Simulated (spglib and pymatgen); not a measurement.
This cell was written in a non-standard basis with a shifted origin.

```xyz
14
Lattice="6.6018 -0.7373 -7.9090 4.1641 1.9388 -13.2486 5.4389 2.9788 -2.7656" Properties=species:S:1:pos:R:3 pbc="T T T"
Cl     9.2746     0.7490    -9.5430
Cl     6.6790    -0.6673    -8.0494
Mo    11.1468     1.5595   -17.4903
Mo     8.9709     0.4609   -13.3508
O      7.7517     1.3965   -12.4348
O      7.9512     2.6939    -7.2172
O     11.0035     3.0426   -18.4805
O     13.8510     3.0735   -17.7941
O     11.7055     1.9258   -15.8126
O     10.5309     1.3371   -13.4370
O      9.5867     0.6834   -17.4040
O      5.7641     1.3612   -10.4972
Yb    13.0402     2.5517   -19.9133
Yb    12.5163     2.4476   -13.6935
```

Question: Find the space group, the conventional cell and the occupied Wyckoff positions.

Answer: Monoclinic, point group 2/m, Pearson symbol mS28; the primitive cell holds 14 atoms. Sites, in one of the equivalent choices of origin:

Space group C2/m (No. 12); a = 10.611 Å, b = 7.339 Å, c = 6.790 Å, α = γ = 90.00°, β = 105.26°

```json
[
 {"atom": "Yb", "site": "4i", "symmetry": "m", "x": "0.2326", "y": "0.0000", "z": "0.1108"},
 {"atom": "Mo", "site": "4i", "symmetry": "m", "x": "0.1362", "y": "0.5000", "z": "0.2680"},
 {"atom": "Cl", "site": "4i", "symmetry": "m", "x": "0.0078", "y": "0.0000", "z": "0.7595"},
 {"atom": "O", "site": "8j", "symmetry": "1", "x": "0.1973", "y": "0.3108", "z": "0.1548"},
 {"atom": "O", "site": "4i", "symmetry": "m", "x": "0.4600", "y": "0.0000", "z": "0.2066"},
 {"atom": "O", "site": "4i", "symmetry": "m", "x": "0.3002", "y": "0.0000", "z": "0.4600"}
]
```

The structure is the DFT-relaxed one (GGA, GGA+U or r2SCAN) of Materials Project entry mp-647629. By spglib and pymatgen, symprec 0.01 Å.
